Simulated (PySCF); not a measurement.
Gas-phase reaction: CO₂ + 2 SO ⇌ COS + SO₃

Computed with PySCF (xtb for GFN2) and rigid-rotor harmonic-oscillator thermochemistry at 1 bar. The comparison is the NASA 1993 polynomial table, which mixes measured and estimated data. † marks an energy on the PBE0/def2-TZVP geometry and frequencies; other levels use their own. 6-31G* has spherical d functions here. Open shells (unrestricted): SO (multiplicity 3); the rest are closed-shell singlets. GFN2 has no spin-polarisation term. B3LYP is the form with VWN-RPA correlation. The harmonic model lacks anharmonicity and excited electronic states, which grow with temperature; levels with a mode under 35 cm⁻¹ are left out. The table's entry may be an old estimate for SO (not checked at source).

ΔH° and ΔS° at 298 K: table -151 kJ, -169 J/K; B3LYP/6-31G* -17 kJ, -168 J/K; B3LYP/def2-TZVP† -100 kJ, -170 J/K; GFN2-xTB -193 kJ, -165 J/K; HF/6-31G* 135 kJ, -171 J/K; PBE/def2-TZVP† -145 kJ, -170 J/K.

Problem. With the heat capacities included, give log10 K at 600, 800, 1600, 1800, 2000 K for each.

Solution. 
```json
[
 {"T (K)": "600", "table": "4.3", "B3LYP/6-31G*": "-7.3", "B3LYP/def2-TZVP†": "-0.2", "GFN2-xTB": "8.2", "HF/6-31G*": "-20.7", "PBE/def2-TZVP†": "3.8"},
 {"T (K)": "800", "table": "1.0", "B3LYP/6-31G*": "-7.7", "B3LYP/def2-TZVP†": "-2.4", "GFN2-xTB": "4.0", "HF/6-31G*": "-17.7", "PBE/def2-TZVP†": "0.6"},
 {"T (K)": "1600", "table": "-3.8", "B3LYP/6-31G*": "-8.1", "B3LYP/def2-TZVP†": "-5.5", "GFN2-xTB": "-2.2", "HF/6-31G*": "-13.2", "PBE/def2-TZVP†": "-4.0"},
 {"T (K)": "1800", "table": "-4.4", "B3LYP/6-31G*": "-8.2", "B3LYP/def2-TZVP†": "-5.9", "GFN2-xTB": "-2.8", "HF/6-31G*": "-12.7", "PBE/def2-TZVP†": "-4.5"},
 {"T (K)": "2000", "table": "-4.8", "B3LYP/6-31G*": "-8.2", "B3LYP/def2-TZVP†": "-6.1", "GFN2-xTB": "-3.4", "HF/6-31G*": "-12.3", "PBE/def2-TZVP†": "-4.9"}
]
```
Ten kJ in ΔG° is worth 0.87 decades in K at 600 K and 0.26 at 2000 K. Holding ΔH° and ΔS° at their 298 K values would give -4.9 (table), -8.4 (B3LYP/6-31G*), -6.3 (B3LYP/def2-TZVP†) at 2000 K.
